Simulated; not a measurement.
A set of related cells and their Bader charge of Si.

Cell A: Ca2Si (Pnma), 12 atoms in the cell, k-point mesh 8×6×4 on the run's own vectors.
```yaml
crystal:
  lattice:
    - [0.00000, -4.82237, 0.00000]
    - [-7.60808, 0.00000, 0.00000]
    - [0.00000, 0.00000, -9.03118]
  atoms:
    - { symbol: Ca, position: [0.25000, 0.65400, 0.92574] }
    - { symbol: Ca, position: [0.75000, 0.34600, 0.07426] }
    - { symbol: Ca, position: [0.75000, 0.84600, 0.42574] }
    - { symbol: Ca, position: [0.25000, 0.15400, 0.57426] }
    - { symbol: Ca, position: [0.75000, 0.98024, 0.82232] }
    - { symbol: Ca, position: [0.25000, 0.01976, 0.17768] }
    - { symbol: Ca, position: [0.25000, 0.51976, 0.32232] }
    - { symbol: Ca, position: [0.75000, 0.48024, 0.67768] }
    - { symbol: Si, position: [0.75000, 0.24758, 0.39501] }
    - { symbol: Si, position: [0.25000, 0.75242, 0.60499] }
    - { symbol: Si, position: [0.25000, 0.25242, 0.89501] }
    - { symbol: Si, position: [0.75000, 0.74758, 0.10499] }
```

Cell B: CaSi (Cmcm), 4 atoms in the cell, k-point mesh 10×8×8 on the run's own vectors.
```
CaSi
1.0
    0.00000     0.00000     3.89770
   -4.54032     0.00000     0.00000
    2.27016    -5.37136     0.00000
Ca Si
2 2
Direct
  0.25000   0.13909   0.27819
  0.75000   0.86091   0.72181
  0.25000   0.43084   0.86168
  0.75000   0.56916   0.13832
```

Cell C: CaSi2 (R-3m), 3 atoms in the cell; this is a cell whose start was taken from, or built on, an entry of a structure database, and that this text hasn't matched to a measured one, k-point mesh 10×10×10 on the run's own vectors.
```
CaSi2
1.0
   -1.92263     3.33009     0.00000
   -3.84525     0.00000     0.00000
   -1.92263     1.11003     5.28025
Ca Si
1 2
Direct
  0.00000   0.00000   0.00000
  0.80267   0.80267   0.59198
  0.19733   0.19733   0.40802
```

All numbers come from an electronic-structure code, plane waves with PAW, the program's default PAW set, cutoff 420 eV. The structures are at rest with PBE; other levels are single points on them. HSE06 runs on coarser k-point meshes. Some cells are metallic or hold partly filled levels, where a hybrid on a coarse mesh is less sure. Neutral cells; Fermi-Dirac smearing of at most 0.05 eV in the solids, energies taken to zero width. The lattices are those relaxed with PBE, so at other levels the solids can be strained, which adds to the spread. Cells are local rest points, mostly with their start's symmetry. A dispersion term ran beside these levels; it doesn't touch the electrons. Electrons of density maxima off the nuclei are shared among the atoms. Mean over the atoms, with the range where they differ; positive means electrons lost.

Problem. Give the Bader charge of Si (e) at the level HSE06, cell by cell.

Solution. 
```json
[
 {"system": "A", "HSE06": "-2.64"},
 {"system": "B", "HSE06": "-1.34"},
 {"system": "C", "HSE06": "-0.68"}
]
```

With HSE06 the value is lowest for A and highest for C.

Problem. Does the picture change with the functional?

Solution. 
| cell | PBE |
|---|---|
| A | -2.48 |
| B | -1.27 |
| C | -0.65 |

With PBE the value is lowest for A and highest for C.
